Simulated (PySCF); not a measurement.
Gas-phase reaction: Al2F6 + AlOCl = 3 AlF2 + ClO

Method: PySCF energies plus ideal-gas RRHO corrections (1 bar). Table values come from the NASA 1993 polynomials. After a fit of one offset per element over all species, the range-separated, M06-2X, PBE0/def2-QZVP and CCSD(T)/def2-TZVPP enthalpies, where run, lie to one side of the table for Al2F6 (+36 kJ/mol), AlOCl (+112 kJ/mol), AlF2 (+60 kJ/mol): a fault of the table's entry, another state or a shared error of the levels is possible; this was not checked at source. S°(298 K) at PBE0/def2-TZVP differs from the NASA 1993 table for Al2F6 (+7 J/mol/K), AlOCl (+8 J/mol/K); whether the harmonic model or the table's entry is off was not settled. 6-31G* has spherical d functions here. Open shells (unrestricted): AlF2 (multiplicity 2), ClO (multiplicity 2, electronic degeneracy 4); the rest are closed-shell singlets. Spin-orbit splitting is ignored; it lowers the true energy and changes the entropy of ClO. B3LYP is the form with VWN-RPA correlation. The harmonic model lacks anharmonicity and excited electronic states, which grow with temperature; levels with a mode under 35 cm⁻¹ are left out. Soft modes under 120 cm⁻¹ make the harmonic entropy rough for Al2F6. The table's entry may be an old estimate for Al2F6, AlOCl, AlF2, ClO (not checked at source).

ΔH° and ΔS° at 298 K: table 999 kJ, 383 J/K; B3LYP/6-31G* 1034 kJ, 373 J/K; PBE/def2-SVP 1029 kJ, 371 J/K; PBE0/def2-TZVP 964 kJ, 372 J/K.

### Question
With the heat capacities included, give log10 K at 800, 1000, 1200, 2000, 2500 K for each.

### Answer
```tsv
T (K)	table	B3LYP/6-31G*	PBE/def2-SVP	PBE0/def2-TZVP
800	-45.6	-48.5	-48.3	-44.0
1000	-32.8	-35.2	-35.1	-31.6
1200	-24.3	-26.4	-26.3	-23.4
2000	-7.5	-9.0	-9.0	-7.3
2500	-2.6	-3.9	-4.0	-2.5
```
Ten kJ in ΔG° is worth 0.65 decades in K at 800 K and 0.21 at 2500 K. Holding ΔH° and ΔS° at their 298 K values would give -0.9 (table), -2.1 (B3LYP/6-31G*), -2.1 (PBE/def2-SVP) at 2500 K.
